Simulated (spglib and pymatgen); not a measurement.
## NaSnAu in Pnma

Space group Pnma (No. 62); a = 7.529 Å, b = 4.584 Å, c = 8.102 Å, α = 90.00°, β = 90.00°, γ = 90.00°

```csv
atom,site,symmetry,x,y,z
Na,4c,.m.,0.0157,0.2500,0.8279
Sn,4c,.m.,0.1621,0.2500,0.4359
Au,4c,.m.,0.2941,0.2500,0.1232
```

Task: List all atoms of the conventional cell.

Result: 12 atoms, in fractional coordinates:

| atom | x | y | z |
|---|---|---|---|
| Na | 0.0157 | 0.2500 | 0.8279 |
| Na | 0.4843 | 0.7500 | 0.3279 |
| Na | 0.5157 | 0.2500 | 0.6721 |
| Na | 0.9843 | 0.7500 | 0.1721 |
| Sn | 0.1621 | 0.2500 | 0.4359 |
| Sn | 0.3379 | 0.7500 | 0.9359 |
| Sn | 0.6621 | 0.2500 | 0.0641 |
| Sn | 0.8379 | 0.7500 | 0.5641 |
| Au | 0.2059 | 0.7500 | 0.6232 |
| Au | 0.2941 | 0.2500 | 0.1232 |
| Au | 0.7059 | 0.7500 | 0.8768 |
| Au | 0.7941 | 0.2500 | 0.3768 |

The structure is the DFT-relaxed one (GGA, GGA+U or r2SCAN) of Materials Project entry mp-11253. Worked out with spglib and pymatgen to 0.01 Å.
